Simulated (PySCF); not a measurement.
Gas-phase reaction: SiHF + F₂O = SiF₃OH

Computed with PySCF and rigid-rotor harmonic-oscillator thermochemistry at 1 bar. † marks an energy on the PBE0/def2-TZVP geometry and frequencies; other levels use their own. MP2 freezes the core. 6-31G* has spherical d functions here. All species are closed-shell singlets. B3LYP is the form with VWN-RPA correlation. SiHF, SiF₃OH: computed as isolated molecules; such fragments, hydroxides, amides, oligomers or adducts are transient or little studied in the gas. MP2 isn't extrapolated to the basis-set limit.

PBE0/def2-TZVP gives ΔH°(298 K) = -1369 kJ.

Question: What do MP2/def2-SVP†, B3LYP/6-31G*, MP2/def2-TZVPP† give?

Answer: MP2/def2-SVP†: -1399 kJ; B3LYP/6-31G*: -1289 kJ; MP2/def2-TZVPP†: -1472 kJ. For scale, ΔH°(298 K) is -1369 kJ at this level, -1378 kJ at ωB97M-V/def2-TZVP†, and runs from -1487 to -1166 kJ over the 20 levels computed († marks an energy on the PBE0/def2-TZVP geometry).
